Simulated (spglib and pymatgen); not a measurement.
Simulated powder pattern, Cu Kα, λ = 1.54184 Å (kinematic, ideal powder, no thermal factors, no anomalous dispersion; the 14 strongest lines at most, above 1 %, up to 2θ = 90°):

| 2θ (°) | I/Imax (%) |
|---|---|
| 16.77 | 85 |
| 17.28 | 83 |
| 18.57 | 100 |
| 20.78 | 49 |
| 20.86 | 34 |
| 23.54 | 29 |
| 28.48 | 68 |
| 29.41 | 59 |
| 30.82 | 31 |
| 33.76 | 37 |
| 33.83 | 41 |
| 34.20 | 82 |
| 36.07 | 45 |
| 36.85 | 24 |

Q: Which structure gives this pattern?
A. SrH2O2, Pnma (No. 62), a = 9.8384 Å, b = 3.9130 Å, c = 6.0106 Å, α = β = γ = 90.00°
B. SbHO3, Fdd2 (No. 43), a = 9.9260 Å, b = 10.6229 Å, c = 10.6054 Å, α = β = γ = 90.00°
C. Ba2In2O5, Ima2 (No. 46), a = 16.8067 Å, b = 6.1502 Å, c = 6.0000 Å, α = β = γ = 90.00°
D. BaH4O6, C2/c (No. 15), a = 10.5945 Å, b = 6.1685 Å, c = 8.8273 Å, α = γ = 90.00°, β = 104.40°

A: D, BaH4O6, C2/c (No. 15), a = 10.5945 Å, b = 6.1685 Å, c = 8.8273 Å, α = γ = 90.00°, β = 104.40°

Other candidates: SbHO3, DFT-relaxed, Materials Project mp-626218; SrH2O2, DFT-relaxed, Materials Project mp-27425; Ba2In2O5, DFT-relaxed, Materials Project mp-20546.

Structure: Materials Project mp-625888, relaxed with DFT. (spglib and pymatgen; tolerance 0.01 Å.)
